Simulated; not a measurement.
Band structure of a (110) slab of TiVSe4 (cut from a parent of space group no. 10; 12 atoms in the cell).

```
CELL_PARAMETERS angstrom
      6.31178     0.00000     0.00000
      0.02367     6.90921     0.00000
      0.00000     0.00000    21.02570
ATOMIC_POSITIONS crystal
  Ti 0.99687 0.10721 0.47623
  Ti 0.99594 0.35425 0.61951
  V  0.99687 0.60721 0.47623
  V  0.99594 0.85425 0.61951
  Se 0.75886 0.60658 0.38120
  Se 0.23580 0.36080 0.42797
  Se 0.75483 0.11029 0.38049
  Se 0.23983 0.85709 0.42867
  Se 0.75794 0.85362 0.52448
  Se 0.23487 0.60784 0.57125
  Se 0.75390 0.35733 0.52378
  Se 0.23891 0.10413 0.57196
```
Moments meant for the start (each program seeds them in its own way; μB, in the order of the atoms Ti Ti V V Se Se Se Se Se Se Se Se): 1.0 1.0 2.0 2.0 0.0 0.0 0.0 0.0 0.0 0.0 0.0 0.0.

Computed with PBE, PAW files (plane waves).

Settings: kpoints.mp_grid.grid = 3 3 1; hamiltonian.xc = pbe; hamiltonian.pseudopotentials = {kind: paw} (the program's default PAW files); magnetization.spin_polarized = true; scf.occupations.method = gaussian; scf.occupations.width = 0.136 eV; kpoints.band_path.npoints = 10.

The starting cell comes from a database of computed structures (which also holds hypothetical and non-ambient phases and stackings), without a prior relaxation at this level. The slab is cut from that crystal, and its faces are unrelaxed. Its lattice was rescaled in the plane by a random factor within 2.5 % of one. The magnetic order is the one reached from the typed start; others were not searched systematically. The two faces of this cut differ, and no dipole correction was used.

These are the values that this program gave, and no reference: magnetic slabs can end in a higher state.

Levels in eV from the Fermi level, bands 88 to 95 of the first spin channel:
```json
[
 {"point": "Γ", "88": "-0.33", "89": "-0.18", "90": "-0.08", "91": "-0.01", "92": "0.11", "93": "0.37", "94": "0.42", "95": "0.63"},
 {"point": "Y", "88": "-0.41", "89": "-0.25", "90": "-0.15", "91": "0.13", "92": "0.16", "93": "0.37", "94": "0.48", "95": "0.52"},
 {"point": "H", "88": "-0.36", "89": "-0.34", "90": "-0.16", "91": "-0.02", "92": "0.05", "93": "0.25", "94": "0.35", "95": "0.57"},
 {"point": "C", "88": "-0.36", "89": "-0.34", "90": "-0.16", "91": "-0.02", "92": "0.05", "93": "0.25", "94": "0.35", "95": "0.57"},
 {"point": "H1", "88": "-0.36", "89": "-0.34", "90": "-0.16", "91": "-0.02", "92": "0.05", "93": "0.25", "94": "0.35", "95": "0.57"},
 {"point": "X", "88": "-0.34", "89": "-0.23", "90": "-0.20", "91": "0.00", "92": "0.07", "93": "0.16", "94": "0.51", "95": "0.59"}
]
```

Bands cross the Fermi level along this path, so the cell is metallic at this level.

The net moment of the cell came out as 3.35 μB.

Keys are those of the program.
